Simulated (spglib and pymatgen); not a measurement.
Space group I4/m (No. 87); a = b = 5.6131 Å, c = 9.0028 Å, α = β = γ = 90.00°

```json
[
 {"atom": "Ba", "site": "4d", "symmetry": "-4..", "x": "0.0000", "y": "0.5000", "z": "0.2500"},
 {"atom": "Cu", "site": "2a", "symmetry": "4/m..", "x": "0.0000", "y": "0.0000", "z": "0.0000"},
 {"atom": "W", "site": "2b", "symmetry": "4/m..", "x": "0.0000", "y": "0.0000", "z": "0.5000"},
 {"atom": "O", "site": "8h", "symmetry": "m..", "x": "0.2635", "y": "0.2420", "z": "0.0000"},
 {"atom": "O", "site": "4e", "symmetry": "4..", "x": "0.0000", "y": "0.0000", "z": "0.2835"}
]
```

In the conventional cell, repeated periodically, the Ba atom at (0.0000, 0.5000, 0.2500) of the first cell is replaced by Sc; no atom relaxes.

### Question
Give the symmetry of the changed crystal and its independent sites.

### Answer
Tetragonal, point group -4 (order 4, from 8), Pearson symbol tP20. Sites in one of the equivalent settings:

Space group P-4 (No. 81); a = 5.613 Å, b = 5.613 Å, c = 9.003 Å, α = 90.00°, β = 90.00°, γ = 90.00°

```tsv
atom	site	symmetry	x	y	z
Sc	1c	-4..	0.5000	0.5000	0.0000
Ba	1a	-4..	0.0000	0.0000	0.0000
Cu	2g	2..	0.0000	0.5000	0.2500
W	2g	2..	0.5000	0.0000	0.2500
O	4h	1	0.2420	0.2365	0.2500
O	4h	1	0.7365	0.2580	0.2500
O	2g	2..	0.5000	0.0000	0.0335
Ba	1b	-4..	0.0000	0.0000	0.5000
Ba	1d	-4..	0.5000	0.5000	0.5000
O	2g	2..	0.5000	0.0000	0.4665
```

Coordinates from mp-505618 of the Materials Project (computed, not measured). Worked out with spglib and pymatgen to 0.01 Å.
